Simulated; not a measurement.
ZnS in P-6m2

Space group P-6m2 (No. 187); a = b = 3.550 Å, c = 3.183 Å, α = β = 90.00°, γ = 120.00°

```tsv
atom	site	symmetry	x	y	z
Zn	1a	-6m2	0.0000	0.0000	0.0000
S	1f	-6m2	0.6667	0.3333	0.5000
```

In a 2×2×2 supercell of the conventional cell, repeated periodically, the S atom at (0.6667, 0.3333, 0.5000) of the first cell is removed; no atom relaxes.

### Question
Give the symmetry of the changed crystal and its independent sites.

### Answer
Hexagonal, point group -6m2 (order 12, from 12), Pearson symbol hP15. (No energy is implied.) Sites in one of the equivalent settings:

Space group P-6m2 (No. 187); a = 7.100 Å, b = 7.100 Å, c = 6.367 Å, α = 90.00°, β = 90.00°, γ = 120.00°

| atom | site | symmetry | x | y | z |
|---|---|---|---|---|---|
| Zn | 6n | .m. | 0.1667 | 0.3333 | 0.2500 |
| Zn | 2i | 3m. | 0.6667 | 0.3333 | 0.2500 |
| S | 1b | -6m2 | 0.0000 | 0.0000 | 0.5000 |
| S | 3j | mm2 | 0.0000 | 0.5000 | 0.0000 |
| S | 3k | mm2 | 0.5000 | 0.5000 | 0.5000 |

Cell and atoms are relaxed ones (PBE, not spin-polarised, no dispersion term). These elements were put into this structure type; it need not be a real phase. (spglib and pymatgen; tolerance 0.01 Å.)
